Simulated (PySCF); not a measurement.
Gas-phase reaction: SiF4.NH3 + i-Si4H10 + SiF2 ⇌ NH + 6 SiH2F

Energies from PySCF, thermal terms from the rigid-rotor harmonic-oscillator model, ideal gas at 1 bar. † marks an energy on the PBE0/def2-TZVP geometry and frequencies; other levels use their own. 6-31G* has spherical d functions here. Open shells (unrestricted): NH (multiplicity 3), SiH2F (multiplicity 2); the rest are closed-shell singlets. B3LYP is the form with VWN-RPA correlation. Adducts (SiF4.NH3) have no counterpoise correction, and HF, PBE, BLYP, B3LYP and PBE0 lack dispersion. SiF4.NH3, SiH2F: computed as isolated molecules; such fragments, hydroxides, amides, oligomers or adducts are transient or little studied in the gas. The harmonic model lacks anharmonicity and excited electronic states, which grow with temperature; levels with a mode under 35 cm⁻¹ are left out. Internal rotation in SiF4.NH3, i-Si4H10 is treated as a harmonic vibration of one conformer, which makes the entropy rough.

| level | ΔE electronic, kJ | ΔH°(298 K), kJ | ΔS°(298 K), J/K | ΔG°(1400 K), kJ |
|---|---|---|---|---|
| B3LYP/def2-TZVP† | 1376 | 1314 | 674 | 409 |
| BLYP/def2-TZVP† | 1342 | 1280 | 674 | 375 |
| HF/6-31G* | 1059 | 996 | 678 | 85 |
| HF/def2-TZVP† | 989 | 926 | 674 | 21 |
| PBE/def2-TZVP† | 1441 | 1379 | 674 | 473 |
| PBE0/def2-SVP† | 1488 | 1426 | 674 | 521 |
| LDA/def2-TZVP† | 1698 | 1636 | 674 | 731 |
| ωB97M-V/def2-TZVP† | 1523 | 1461 | 674 | 556 |
| ωB97X-V/def2-TZVP† | 1501 | 1439 | 674 | 534 |
ΔH° is lowest at HF/def2-TZVP† and highest at LDA/def2-TZVP†. No reference value is set beside these.
